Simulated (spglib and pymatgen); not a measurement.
Simulated powder pattern, Fe Kα, λ = 1.93735 Å (kinematic, ideal powder, no thermal factors, no anomalous dispersion; the 14 strongest lines at most, above 1 %, up to 2θ = 90°):

| 2θ (°) | I/Imax (%) |
|---|---|
| 39.63 | 14 |
| 39.80 | 15 |
| 39.91 | 45 |
| 46.93 | 100 |
| 47.05 | 82 |
| 47.30 | 39 |
| 47.34 | 55 |
| 49.26 | 54 |
| 49.40 | 44 |
| 72.33 | 15 |
| 77.19 | 21 |
| 77.33 | 19 |
| 85.37 | 15 |
| 86.08 | 47 |

Question: Pick the candidate that matches the pattern.
A. PbS, C2/m (No. 12), a = 5.9703 Å, b = 5.9694 Å, c = 16.5660 Å, α = γ = 90.00°, β = 94.38°
B. PbAu2, Pbcn (No. 60), a = 7.9920 Å, b = 5.6913 Å, c = 11.4300 Å, α = β = γ = 90.00°
C. TePb, Pnma (No. 62), a = 13.9341 Å, b = 4.6567 Å, c = 4.5875 Å, α = β = γ = 90.00°
D. PbSe, Fmm2 (No. 42), a = 6.2363 Å, b = 24.0016 Å, c = 6.2509 Å, α = β = γ = 90.00°

Answer: B, PbAu2, Pbcn (No. 60), a = 7.9920 Å, b = 5.6913 Å, c = 11.4300 Å, α = β = γ = 90.00°

Other candidates: PbSe, DFT-relaxed, Materials Project mp-22009; TePb, DFT-relaxed, Materials Project mp-1079574; PbS, DFT-relaxed, Materials Project mp-726184.

The structure is the DFT-relaxed one (GGA, GGA+U or r2SCAN) of Materials Project entry mp-1190478. Worked out with spglib and pymatgen to 0.01 Å.
